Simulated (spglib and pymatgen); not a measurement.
Y5(Ge5Os2)2: a form to analyse

Space group P4/mbm (No. 127); a = b = 13.033 Å, c = 4.318 Å, α = β = γ = 90.00°

```
atom  site  symmetry       x       y       z
----  ----  --------  ------  ------  ------
Y       2a     4/m..  0.0000  0.0000  0.0000
Y       4h      m.2m  0.3273  0.1727  0.5000
Y       4h      m.2m  0.1172  0.3828  0.5000
Ge      4g      m.2m  0.4320  0.0680  0.0000
Ge      8i       m..  0.1641  0.1994  0.0000
Ge      8j       m..  0.1591  0.0077  0.5000
Os      8i       m..  0.2464  0.0190  0.0000
```

Primitive lattice vectors (Å):
```
13.0326   0.0000   0.0000
 0.0000  13.0326   0.0000
 0.0000   0.0000   4.3176
```

Give the reciprocal lattice vectors (with 2π) and the volume of the Brillouin zone.

rows in 1/Å:
```
0.4821  0.0000  0.0000
0.0000  0.4821  0.0000
0.0000  0.0000  1.4552
```

Zone volume 0.3382 Å⁻³.

Reduce the Γ-centred 3×3×8 Monkhorst–Pack mesh by symmetry and time reversal: how many points are left?

15 of 72.

The structure is the DFT-relaxed one (GGA, GGA+U or r2SCAN) of Materials Project entry mp-1195689. Analysis: spglib and pymatgen, 0.01 Å.
